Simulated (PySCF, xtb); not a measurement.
CH3BrF2Si, SMILES [Si](Br)(F)(C)F.

GFN2-xTB (xtb) at its own geometry gives an orbital gap of 6.95 eV and a dipole moment of 4.72 D.

Geometry: PBE0-D3(BJ)/def2-SVP.

**Question.** What does PBE/def2-TZVP (PySCF) give? (Estimate from the structure and the level; the computed values follow.)

**Answer.** gap 7.17 eV (levels -7.66 and -0.49 eV), dipole 2.28 D.
